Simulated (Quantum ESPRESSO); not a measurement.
# Worked example: self-consistent single point of LaAlCu₄ (P1, 6 atoms in the cell) in Quantum ESPRESSO

Level of theory: LDA (PZ), GBRV 1.5 ultrasoft (LDA) pseudopotentials (plane waves; Quantum ESPRESSO).

This input was run:

```fortran
&CONTROL
    calculation = 'scf'
    prefix = 'laalcu4'
    outdir = './tmp'
    pseudo_dir = './'
    tprnfor = .true.
    tstress = .true.
/
&SYSTEM
    ibrav = 0
    nat = 6
    ntyp = 3
    ecutwfc = 50
    ecutrho = 400
    occupations = 'smearing'
    smearing = 'gauss'
    degauss = 0.0036749
/
&ELECTRONS
    conv_thr = 1.0d-9
/
ATOMIC_SPECIES
La   138.9055  la_lda_v1.uspp.F.UPF
Al    26.9815  al_lda_v1.uspp.F.UPF
Cu    63.5460  cu_lda_v1.2.uspp.F.UPF
CELL_PARAMETERS {angstrom}
   2.63145000    -4.42999500     0.00000000
   2.63145000     4.42999500     0.00000000
   0.00000000     0.00000000     4.16141000
ATOMIC_POSITIONS {crystal}
La    0.50978200    0.51103200   -0.00043500
Al    0.00337700    0.00565900    0.53261200
Cu    0.14114000    0.81669500    0.01200600
Cu    0.82590900    0.18054100   -0.02231300
Cu    0.02473700    0.50006300    0.46619900
Cu    0.49505500   -0.01399100    0.51193100
K_POINTS {automatic}
4 4 5  0 0 0
```

Log, with long lists cut:

```
     G-vector sticks info
     --------------------
     sticks:   dense  smooth     PW     G-vecs:    dense   smooth      PW
     Sum        2643    1323    405                88337    31321    5203

     bravais-lattice index     =            0
     lattice parameter (alat)  =       9.7370  a.u.
     unit-cell volume          =     654.7349 (a.u.)^3
     number of atoms/cell      =            6
     number of atomic types    =            3
     number of electrons       =        90.00
     number of Kohn-Sham states=           54
     kinetic-energy cutoff     =      50.0000  Ry
     charge density cutoff     =     400.0000  Ry
     scf convergence threshold =      1.0E-09
     mixing beta               =       0.7000
     number of iterations used =            8  plain     mixing
     Exchange-correlation= SLA  PZ   NOGX NOGC
                           (   1   1   0   0   0   0   0)

     crystal axes: (cart. coord. in units of alat)
               a(1) = (   0.510702  -0.859758   0.000000 )
               a(2) = (   0.510702   0.859758   0.000000 )
               a(3) = (   0.000000   0.000000   0.807632 )

     reciprocal axes: (cart. coord. in units 2 pi/alat)
               b(1) = (  0.979044 -0.581559  0.000000 )
               b(2) = (  0.979044  0.581559 -0.000000 )
               b(3) = ( -0.000000  0.000000  1.238188 )

     ./la_lda_v1.uspp.F.UPF
     Pseudo is Ultrasoft + core correction, Zval = 11.0
     Using radial grid of  995 points,  8 beta functions with:
     Q(r) pseudized with  8 coefficients,  rinner =    1.700   1.700   1.700
                                                       1.700   1.700   1.700
                                                       1.700

     ./al_lda_v1.uspp.F.UPF
     Pseudo is Ultrasoft + core correction, Zval =  3.0
     Using radial grid of  893 points,  3 beta functions with:
     Q(r) pseudized with  8 coefficients,  rinner =    0.900   0.900   0.900
                                                       0.900   0.900

     ./cu_lda_v1.2.uspp.F.UPF
     Pseudo is Ultrasoft + core correction, Zval = 19.0
     Using radial grid of  867 points,  6 beta functions with:
     Q(r) pseudized with  8 coefficients,  rinner =    1.150   1.150   1.150
                                                       1.150   1.150

     atomic species   valence    mass     pseudopotential
     La               11.00   138.90550     La( 1.00)
     Al                3.00    26.98150     Al( 1.00)
     Cu               19.00    63.54600     Cu( 1.00)

     No symmetry found

   Cartesian axes

     site n.     atom                  positions (alat units)
         1        La     tau(   1) = (   0.5213322   0.0010747  -0.0003513  )
         2        Al     tau(   2) = (   0.0046147   0.0019620   0.4301543  )
         3        Cu     tau(   3) = (   0.4891686   0.5808135   0.0096964  )
         4        Cu     tau(   4) = (   0.5139964  -0.5548600  -0.0180207  )
         5        Cu     tau(   5) = (   0.2680166   0.4086651   0.3765170  )
         6        Cu     tau(   6) = (   0.2456805  -0.4376561   0.4134516  )

     number of k points=    42  Gaussian smearing, width (Ry)=  0.0037
                       cart. coord. in units 2pi/alat
        k(    1) = (   0.0000000   0.0000000   0.0000000), wk =   0.0250000
        k(    2) = (   0.0000000   0.0000000   0.2476377), wk =   0.0500000
        k(    3) = (   0.0000000   0.0000000   0.4952754), wk =   0.0500000
   [... 39 lines left out ...]

     Dense  grid:    88337 G-vectors     FFT dimensions: (  64,  64,  54)

     Smooth grid:    31321 G-vectors     FFT dimensions: (  45,  45,  36)

     Initial potential from superposition of free atoms

     starting charge      85.9691, renormalised to      90.0000

     negative rho (up, down):  8.798E-02 0.000E+00

     Self-consistent Calculation

     iteration #  1     ecut=    50.00 Ry     beta= 0.70
     Davidson diagonalization with overlap
     ethr =  1.00E-02,  avg # of iterations =  4.0

     total energy              =   -1691.98657108 Ry
     estimated scf accuracy    <      40.32854132 Ry

     iteration #  2     ecut=    50.00 Ry     beta= 0.70
     Davidson diagonalization with overlap
     ethr =  1.00E-02,  avg # of iterations =  5.2

     total energy              =   -1714.25593423 Ry
     estimated scf accuracy    <     128.54551992 Ry

     iteration #  3     ecut=    50.00 Ry     beta= 0.70
     Davidson diagonalization with overlap
     ethr =  1.00E-02,  avg # of iterations =  3.1

     negative rho (up, down):  2.513E-03 0.000E+00

     total energy              =   -1723.73988186 Ry
     estimated scf accuracy    <      17.92488254 Ry

   [... 19 blocks of this kind left out ...]

     iteration # 23     ecut=    50.00 Ry     beta= 0.70
     Davidson diagonalization with overlap
     ethr =  3.59E-12,  avg # of iterations =  2.0

     negative rho (up, down):  6.490E-02 0.000E+00

     total energy              =   -1723.15068253 Ry
     estimated scf accuracy    <          1.3E-09 Ry

     iteration # 24     ecut=    50.00 Ry     beta= 0.70
     Davidson diagonalization with overlap
     ethr =  1.44E-12,  avg # of iterations =  2.0

     negative rho (up, down):  6.490E-02 0.000E+00

     End of self-consistent calculation

          k = 0.0000 0.0000 0.0000 (  3881 PWs)   bands (ev):

   -99.0710 -99.0107 -98.8589 -98.8095 -56.9445 -56.9106 -56.9023 -56.8575
   -56.8409 -56.7925 -56.7418 -56.6975 -56.6727 -56.6572 -56.6186 -56.5966
   -19.2475  -3.0642  -3.0207  -2.7734   4.4578   8.3907   8.7619   8.9035
     8.9957   9.0668   9.2186   9.3111   9.4091   9.6043   9.6528   9.8432
     9.9678  10.0348  10.0762  10.3769  10.4320  10.5183  10.5388  10.5909
    11.1534  11.6036  11.7968  12.2767  12.9416  13.2810  13.3565  14.5269
    15.6005  15.6232  15.6417  15.8413  15.8585  15.9535

          k = 0.0000 0.0000 0.2476 (  3906 PWs)   bands (ev):

   -99.0710 -99.0107 -98.8590 -98.8095 -56.9445 -56.9106 -56.9024 -56.8578
   -56.8410 -56.7928 -56.7411 -56.6974 -56.6730 -56.6569 -56.6188 -56.5966
   -19.2405  -3.0506  -3.0072  -2.9084   4.8554   8.2916   8.6493   8.8140
     8.9618   9.2413   9.3625   9.4650   9.5213   9.6453   9.7249   9.9329
     9.9899  10.0831  10.1832  10.2656  10.4766  10.5174  10.5395  10.6234
    10.9309  11.0595  11.6706  11.9505  12.3109  12.8202  13.8139  14.4889
    15.4658  15.5058  15.6213  15.6526  15.7467  15.8101

   [... 40 blocks of this kind left out ...]

     the Fermi energy is    13.1285 ev

!    total energy              =   -1723.15068253 Ry
     estimated scf accuracy    <          4.0E-11 Ry
     smearing contrib. (-TS)   =      -0.00034806 Ry
     internal energy E=F+TS    =   -1723.15033447 Ry

     The total energy is F=E-TS. E is the sum of the following terms:
     one-electron contribution =   -1436.13178332 Ry
     hartree contribution      =     762.33424731 Ry
     xc contribution           =    -206.02437875 Ry
     ewald contribution        =    -843.32841971 Ry

     convergence has been achieved in  24 iterations

     negative rho (up, down):  6.490E-02 0.000E+00

     Forces acting on atoms (cartesian axes, Ry/au):

     atom    1 type  1   force =    -0.02133342    0.00690050    0.00761685
     atom    2 type  2   force =     0.00106213   -0.00622597   -0.03798037
     atom    3 type  3   force =     0.02274647   -0.00683558   -0.00855591
     atom    4 type  3   force =     0.00531187   -0.00833191    0.02381214
     atom    5 type  3   force =    -0.01125164    0.00884737    0.02651606
     atom    6 type  3   force =     0.00346459    0.00564558   -0.01140876

     Total force =     0.066537     Total SCF correction =     0.000018

     negative rho (up, down):  6.490E-02 0.000E+00
          total   stress  (Ry/bohr**3)                   (kbar)     P=      -52.21
  -0.00030562  -0.00003110  -0.00002024          -44.96       -4.58       -2.98
  -0.00003110  -0.00034311  -0.00000622           -4.58      -50.47       -0.91
  -0.00002024  -0.00000622  -0.00041608           -2.98       -0.91      -61.21

   JOB DONE.
```

The run converged in 24 iterations.

The starting cell comes from a database of computed structures (which also holds hypothetical and non-ambient phases and stackings), without a prior relaxation at this level. Its atoms were displaced at random from the sites of space group no. 65. Spin polarisation is off. With a pressure of about -5 GPa the cell is away from its equilibrium volume at this level.

Cost on one core of a shared machine: roughly 10 min.
